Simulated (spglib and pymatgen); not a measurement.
```cif
data_Bi6Cr6O18
_chemical_formula_sum 'Cr6 Bi6 O18'
_space_group_name_H-M_alt 'R3c :H'
_space_group_IT_number 161
_space_group_name_Hall 'R 3 -2"c'
_cell_length_a 5.51586
_cell_length_b 5.51586
_cell_length_c 13.50912
_cell_angle_alpha 90.000
_cell_angle_beta 90.000
_cell_angle_gamma 120.000
loop_
_atom_site_label
_atom_site_type_symbol
_atom_site_symmetry_multiplicity
_atom_site_Wyckoff_symbol
_atom_site_fract_x
_atom_site_fract_y
_atom_site_fract_z
_atom_site_occupancy
Cr1 Cr 6 a 0.00000 0.00000 0.22732 1
Bi1 Bi 6 a 0.00000 0.00000 0.00325 1
O1 O 18 b 0.31738 0.22720 0.13414 1
```

Problem. Treat the ions as point charges Cr +3, Bi +3, O -2: what are the Madelung potentials and the lattice sum per formula unit?

Solution. Ewald energy -166.54 eV per CrBiO3 (-16069 kJ/mol). Potentials: Cr (6a) -36.75 V, Bi (6a) -29.01 V, O (18b) 22.64 V (zero of potential: the cell average). This is the point-charge term alone, without repulsion, polarisation or covalency.

Coordinates from mp-546027 of the Materials Project (computed, not measured). Analysis: spglib and pymatgen, 0.01 Å.
